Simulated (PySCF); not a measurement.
A structure optimised at PBE0-D3(BJ)/def2-SVP, used in a PySCF frequency run:

```
C
F 1 1.3217
F 1 1.3217 2 108.21
Cl 1 1.7637 2 109.32 3 118.98
Cl 1 1.7637 2 109.32 3 -118.98
```

Problem. Write its SMILES, formula and point group.

Solution. FC(F)(Cl)Cl, CCl2F2, C2v

Problem. What are its rotational constants (standard atomic weights)?

Solution. 4.1212, 2.6070, 2.2034 GHz
